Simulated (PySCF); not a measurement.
Gas-phase reaction: 2 BF2 + BCl → 3 BF + ClF

Method: PySCF energies plus ideal-gas RRHO corrections (1 bar). 'Table' is the NASA 1993 thermochemical table (part measured, part estimated). After a fit of one offset per element over all species, the range-separated, M06-2X, PBE0/def2-QZVP and CCSD(T)/def2-TZVPP enthalpies, where run, lie to one side of the table for BF2 (+92 kJ/mol), BCl (+35 kJ/mol): a fault of the table's entry, another state or a shared error of the levels is possible; this was not checked at source. † marks an energy on the PBE0/def2-TZVP geometry and frequencies; other levels use their own. 6-31G* has spherical d functions here. Open shells (unrestricted): BF2 (multiplicity 2); the rest are closed-shell singlets. B3LYP is the form with VWN-RPA correlation. For this reaction the table lies outside the span of B3LYP, CCSD(T), M06-2X, MP2, PBE0, r2SCAN, ωB97M-V, ωB97X-V in their largest bases here; which side is off was not settled. The table's entry may be an old estimate for BF2, BCl, BF, ClF (not checked at source).

PBE0/def2-QZVP† gives ΔH°(298 K) = 493.2 kJ.

Problem. What does B3LYP/6-31G* give, and where does the table lie?

Solution. B3LYP/6-31G*: 478.6 kJ. Table: 640.5 kJ.
